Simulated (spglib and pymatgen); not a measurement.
This cell was written in a non-standard basis with a shifted origin.

```cif
data_O8P2SrTi
_chemical_formula_sum 'O8 P2 Sr1 Ti1'
_space_group_name_H-M_alt 'P 1'
_space_group_IT_number 1
_cell_length_a 7.45585
_cell_length_b 4.85577
_cell_length_c 9.08793
_cell_angle_alpha 104.985
_cell_angle_beta 32.257
_cell_angle_gamma 92.709
loop_
_space_group_symop_operation_xyz
  'x, y, z'
loop_
_atom_site_label
_atom_site_type_symbol
_atom_site_fract_x
_atom_site_fract_y
_atom_site_fract_z
_atom_site_occupancy
O1 O 0.78412 0.04185 0.51895 1
O2 O 0.39563 0.57471 0.50305 1
O3 O 0.98677 0.97283 0.10493 1
O4 O 0.11524 0.98873 0.57207 1
O5 O 0.59828 0.50569 0.08903 1
O6 O 0.26716 0.55881 0.03591 1
O7 O 0.39990 0.04481 0.03295 1
O8 O 0.98250 0.50273 0.57503 1
P1 P 0.11000 0.90899 0.16877 1
P2 P 0.27240 0.63855 0.43921 1
Sr1 Sr 0.19120 0.27377 0.80399 1
Ti1 Ti 0.69120 0.27377 0.80399 1
```

Problem. Determine the space group and list the independent atoms.

Solution. Monoclinic, point group 2/m, Pearson symbol mS24; the primitive cell holds 12 atoms. Sites, in one of the equivalent choices of origin:

Space group C2/m (No. 12); a = 8.158 Å, b = 5.269 Å, c = 7.456 Å, α = 90.00°, β = 93.23°, γ = 90.00°

```tsv
atom	site	symmetry	x	y	z
Sr	2c	2/m	0.5000	0.5000	0.5000
Ti	2a	2/m	0.0000	0.0000	0.0000
P	4i	m	0.3648	0.0000	0.2164
O	4i	m	0.3009	0.0000	0.4035
O	8j	1	0.4734	0.2415	0.1921
O	4i	m	0.2290	0.0000	0.0623
```

The structure is the DFT-relaxed one (GGA, GGA+U or r2SCAN) of Materials Project entry mp-1208614. Worked out with spglib and pymatgen to 0.01 Å.
